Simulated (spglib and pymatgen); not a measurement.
Film: SmPRu2C, Cmcm (No. 63), a = 3.8641 Å, b = 11.0106 Å, c = 7.1346 Å, α = β = γ = 90.00°.

Substrate: CaF2, Fm-3m (No. 225), a = b = c = 5.5160 Å, α = β = γ = 90.00°; face (110).

### Question
How well do low-index faces of SmPRu2C match CaF2 (110)? Give a small common cell within about 3 % in length and 1 % in angle.

### Answer
Several could match; the one computed here: lattice matching after Zur and McGill, cells up to 250 Å², about 3 % in length and 1 % in angle, strain as put on the film; geometry alone, chemistry at the interface ignored.

```json
[
 {"film face": "(100)", "film meshes": "none", "substrate meshes": "–", "area (Å²)": "–", "side 1 (Å)": "–", "side 2 (Å)": "–", "angle (°)": "–", "strain 1 (%)": "–", "strain 2 (%)": "–"},
 {"film face": "(010)", "film meshes": "3", "substrate meshes": "4", "area (Å²)": "86.1", "side 1 (Å)": "3.90", "side 2 (Å)": "22.06", "angle (°)": "90.0", "strain 1 (%)": "+0.9", "strain 2 (%)": "+3.1"},
 {"film face": "(001)", "film meshes": "2", "substrate meshes": "2", "area (Å²)": "43.0", "side 1 (Å)": "3.90", "side 2 (Å)": "11.03", "angle (°)": "90.0", "strain 1 (%)": "+0.9", "strain 2 (%)": "+0.2"},
 {"film face": "(110)", "film meshes": "none", "substrate meshes": "–", "area (Å²)": "–", "side 1 (Å)": "–", "side 2 (Å)": "–", "angle (°)": "–", "strain 1 (%)": "–", "strain 2 (%)": "–"}
]
```

CaF2: Coordinates from mp-2741 of the Materials Project (computed, not measured).

Coordinates from mp-1079697 of the Materials Project (computed, not measured). (spglib and pymatgen; tolerance 0.01 Å.)
